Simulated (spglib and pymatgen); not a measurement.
# Ca3SbN in Pm-3m

Space group Pm-3m (No. 221); a = b = c = 4.8602 Å, α = β = γ = 90.00°

```json
[
 {"atom": "Ca", "site": "3c", "symmetry": "4/mm.m", "x": "0.0000", "y": "0.5000", "z": "0.5000"},
 {"atom": "Sb", "site": "1a", "symmetry": "m-3m", "x": "0.0000", "y": "0.0000", "z": "0.0000"},
 {"atom": "N", "site": "1b", "symmetry": "m-3m", "x": "0.5000", "y": "0.5000", "z": "0.5000"}
]
```

**Question.** How many optical modes are there at Γ, of which symmetry, and which show in IR and Raman spectra?

**Answer.** Point group m-3m, 5 atoms in the primitive cell, 15 modes. Γ = 4T1u + T2u. Acoustic: T1u. IR active: 3T1u. Raman active: none. Silent: T2u. (Labels as in phonopy's character tables, standard setting.)

**Question.** Which tensor components does the point group allow?

**Answer.** 
- Point group = m-3m
- Centre of inversion = yes
- Chiral (Sohncke) group = no
- Spontaneous polarisation = forbidden
- Dielectric tensor = 1 independent; non-zero ε11, ε22, ε33
- Piezoelectric tensor = all zero
- Elastic tensor = 3 independent; non-zero C11, C12, C13, C22, C23, C33, C44, C55, C66

(Cartesian frame: a along x, b in the xy plane; Voigt indices.)

Coordinates from mp-1013548 of the Materials Project (computed, not measured). (spglib and pymatgen; tolerance 0.01 Å.)
